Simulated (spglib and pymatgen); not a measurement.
Zn3CdS4 in P-43m

Space group P-43m (No. 215); a = b = c = 5.511 Å, α = β = γ = 90.00°

| atom | site | symmetry | x | y | z |
|---|---|---|---|---|---|
| Zn | 3c | -42.m | 0.0000 | 0.5000 | 0.5000 |
| Cd | 1a | -43m | 0.0000 | 0.0000 | 0.0000 |
| S | 4e | .3m | 0.2627 | 0.2627 | 0.2627 |

Problem. Expand the sites to the full conventional cell.

Solution. 8 atoms, in fractional coordinates:

| atom | x | y | z |
|---|---|---|---|
| Zn | 0.0000 | 0.5000 | 0.5000 |
| Zn | 0.5000 | 0.0000 | 0.5000 |
| Zn | 0.5000 | 0.5000 | 0.0000 |
| Cd | 0.0000 | 0.0000 | 0.0000 |
| S | 0.2627 | 0.2627 | 0.2627 |
| S | 0.2627 | 0.7373 | 0.7373 |
| S | 0.7373 | 0.2627 | 0.7373 |
| S | 0.7373 | 0.7373 | 0.2627 |

Coordinates from mp-981379 of the Materials Project (computed, not measured). By spglib and pymatgen, symprec 0.01 Å.
